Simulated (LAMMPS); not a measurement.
Size series of Au (fcc), shape truncated octahedron, heated in steps at 1.0e+12 K/s, fast enough to overshoot.

Method: classical MD, pair style eam, the elements' _u3.eam files (universal-3 set of Foiles, Baskes and Daw); code LAMMPS.

| atoms | melting temperature (K) |
|---|---|
| 201 | 740 |
| 1289 | 980 |
| 2406 | 1020 |

**Question.** Fit a straight line, y = a + b x^(-1/3), to these rows (x is the first column, y the second) and predict the run at x = 586.

**Answer.** Least squares gives a = 1245.4 and b = -2954. At x = 586 the fit predicts 892 K. The run itself gave about 900 K (steps of 40 K), so the fit is 0.89 % low.
